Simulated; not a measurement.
**SiC (zinc blende, 3C), cut as (110) film, 9 layers, monohydride, Si9C9H4: gap against strain**

The numbers are results of PBE (plane waves to 420 eV, PAW), not measurements.

Model cells with vacuum, atoms relaxed in the symmetry of the start, in-plane lattice strained and held; no spin polarisation, no spin-orbit coupling. All 7 runs at hand. Cells whose bonds changed on relaxing and cells without a resolved gap are not counted.

```csv
strain ε (%),Kohn-Sham gap (eV),fit,residual
-4.0,1.217,1.226,-0.009
-2.0,1.552,1.526,0.026
-1.0,1.629,1.628,0.001
0.0,1.680,1.699,-0.019
1.0,1.724,1.738,-0.014
2.0,1.760,1.745,0.015
```

Least squares on these 6 rows with a + b·ε + c·ε² gives a = 1.699, b = 0.05488, c = -0.01580; the standard error (residuals over rows less coefficients) is 0.0226 eV. It is the least of the forms tried; the others: a + b·ε, 0.0750 eV.

Question: One run of the series is withheld: strain ε (%) 4.0. What does the fit predict for it, and what does the run give?

Answer: The fit gives 1.665 eV; the run gives 1.791 eV. The fit is low by 0.126 eV, about 6 times its standard error. The row lies beyond the fitted range.
